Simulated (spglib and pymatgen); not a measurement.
Total pair distribution g(r) of the ideal crystal, all pairs weighted alike, broadened by a Gaussian of σ = 0.08 Å:

(r (Å), g(r)): (1.5, 0.00); (1.6, 0.01); (1.7, 0.25); (1.8, 1.74); (1.9, 2.64); (2.0, 0.86); (2.1, 0.07); (2.2, 0.21); (2.3, 1.27); (2.4, 1.72); (2.5, 1.05); (2.6, 0.71); (2.7, 0.86); (2.8, 1.69); (2.9, 1.27); (3.0, 0.80); (3.1, 1.31); (3.2, 1.21); (3.3, 1.06); (3.4, 1.22); (3.5, 0.76); (3.6, 0.93); (3.7, 1.29); (3.8, 1.67); (3.9, 1.43); (4.0, 0.67); (4.1, 0.40); (4.2, 0.43); (4.3, 0.72); (4.4, 0.81); (4.5, 0.70); (4.6, 0.71); (4.7, 0.84); (4.8, 0.99); (4.9, 1.17); (5.0, 1.11); (5.1, 0.95); (5.2, 1.23); (5.3, 1.49); (5.4, 1.26); (5.5, 1.16); (5.6, 1.46); (5.7, 1.22); (5.8, 0.77); (5.9, 0.60); (6.0, 0.61)

Question: To which candidate does the pair distribution belong?
A) Dy2SO2, P-3m1 (No. 164), a = b = 3.7849 Å, c = 6.5834 Å, α = β = 90.00°, γ = 120.00°
B) Dy2SbO2, I4/mmm (No. 139), a = b = 3.8304 Å, c = 13.2630 Å, α = β = γ = 90.00°
C) Dy2SeO2, P-3m1 (No. 164), a = b = 3.8237 Å, c = 6.7888 Å, α = β = 90.00°, γ = 120.00°
D) Dy(CuO2)2, I4₁/a, origin choice 1 (No. 88), a = b = 5.6240 Å, c = 9.5563 Å, α = β = γ = 90.00°

Answer: D, Dy(CuO2)2, I4₁/a, origin choice 1 (No. 88), a = b = 5.6240 Å, c = 9.5563 Å, α = β = γ = 90.00°

Other candidates: Dy2SbO2, DFT-relaxed, Materials Project mp-1178366; Dy2SO2, DFT-relaxed, Materials Project mp-12669; Dy2SeO2, DFT-relaxed, Materials Project mp-769284.

Coordinates from mp-9420 of the Materials Project (computed, not measured). (spglib and pymatgen; tolerance 0.01 Å.)
